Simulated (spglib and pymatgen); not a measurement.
```
Tl2CdGeTe4
1.0
   -4.30828     4.30828     3.59314
    4.30828    -4.30828     3.59314
    4.30828     4.30828    -3.59314
Tl Cd Ge Te
2 1 1 4
Direct
  0.00000   0.50000   0.50000
  0.50000   0.00000   0.50000
  0.50000   0.50000   0.00000
  0.00000   0.00000   0.00000
  0.60282   0.94924   0.00000
  0.05076   0.05076   0.65358
  0.94924   0.60282   0.00000
  0.39718   0.39718   0.34642
```

### Question
Compute the reciprocal basis b1, b2, b3 (a_i·b_j = 2π δ_ij).

### Answer
rows in 1/Å:
```
0.0000  0.7292  0.8743
0.7292  0.0000  0.8743
0.7292  0.7292  0.0000
```

Zone volume 0.9298 Å⁻³.

### Question
Reduce the Γ-centred 6×6×6 Monkhorst–Pack mesh by symmetry and time reversal: how many points are left?

### Answer
30 of 216.

The structure is the DFT-relaxed one (GGA, GGA+U or r2SCAN) of Materials Project entry mp-568890. By spglib and pymatgen, symprec 0.01 Å.
